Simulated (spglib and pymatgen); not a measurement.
This cell was written in a non-standard basis with a shifted origin.

```cif
data_Co4Ho4Ru4
_chemical_formula_sum 'Co4 Ho4 Ru4'
_space_group_name_H-M_alt 'P 1'
_space_group_IT_number 1
_cell_length_a 7.14396
_cell_length_b 9.25548
_cell_length_c 5.04116
_cell_angle_alpha 90.000
_cell_angle_beta 45.118
_cell_angle_gamma 112.800
loop_
_space_group_symop_operation_xyz
  'x, y, z'
loop_
_atom_site_label
_atom_site_type_symbol
_atom_site_fract_x
_atom_site_fract_y
_atom_site_fract_z
_atom_site_occupancy
Co1 Co 0.20680 0.12813 0.16829 1
Co2 Co 0.20680 0.62813 0.16829 1
Co3 Co 0.20680 0.12813 0.66829 1
Co4 Co 0.20680 0.62813 0.66829 1
Ho1 Ho 0.58479 0.50612 0.54030 1
Ho2 Ho 0.82881 0.75014 0.79628 1
Ho3 Ho 0.58479 0.00612 0.04030 1
Ho4 Ho 0.82881 0.25014 0.29628 1
Ru1 Ru 0.70680 0.87813 0.41829 1
Ru2 Ru 0.20680 0.37813 0.41829 1
Ru3 Ru 0.70680 0.37813 0.91829 1
Ru4 Ru 0.20680 0.87813 0.91829 1
```

**Question.** Determine the space group and list the independent atoms.

**Answer.** Orthorhombic, point group mmm, Pearson symbol oI12; the primitive cell holds 6 atoms. Sites, in one of the equivalent choices of origin:

Space group Imma (No. 74); a = 5.0412 Å, b = 5.0619 Å, c = 7.7486 Å, α = 90.00°, β = 90.00°, γ = 90.00°

```tsv
atom	site	symmetry	x	y	z
Ho	4e	mm2	0.0000	0.2500	0.6280
Co	4c	.2/m.	0.2500	0.2500	0.2500
Ru	4a	2/m..	0.0000	0.0000	0.0000
```

Coordinates from mp-1223854 of the Materials Project (computed, not measured). Worked out with spglib and pymatgen to 0.01 Å.
